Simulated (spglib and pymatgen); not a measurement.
Simulated powder pattern, Cu Kα1, λ = 1.54056 Å (kinematic, ideal powder, no thermal factors, no anomalous dispersion; the 14 strongest lines at most, above 1 %, up to 2θ = 90°):

```
2θ (°)  I/Imax (%)
------  ----------
9.74           8.8
19.55          9.3
22.80           13
24.84           18
30.20          100
32.46           35
39.69          7.8
44.43           16
46.57           20
52.18           20
55.83           10
56.51           35
62.81          8.5
75.57          8.7
```

Question: Pick the candidate that matches the pattern.
A. LaBi2ClO4, P4/mmm (No. 123), a = b = 3.9889 Å, c = 9.3332 Å, α = β = γ = 90.00°
B. NaBi3(ClO2)2, Amm2 (No. 38), a = 5.5030 Å, b = 5.5115 Å, c = 12.1905 Å, α = β = γ = 90.00°
C. DyBi2ClO4, P4/mmm (No. 123), a = b = 3.8973 Å, c = 9.0759 Å, α = β = γ = 90.00°
D. DyWClO4, C2/m (No. 12), a = 10.3938 Å, b = 7.3705 Å, c = 6.9820 Å, α = γ = 90.00°, β = 107.61°

Answer: C, DyBi2ClO4, P4/mmm (No. 123), a = b = 3.8973 Å, c = 9.0759 Å, α = β = γ = 90.00°

Other candidates: DyWClO4, DFT-relaxed, Materials Project mp-1103766; LaBi2ClO4, DFT-relaxed, Materials Project mp-1205991; NaBi3(ClO2)2, DFT-relaxed, Materials Project mp-1220820.

Structure: Materials Project mp-552008, relaxed with DFT. Worked out with spglib and pymatgen to 0.01 Å.
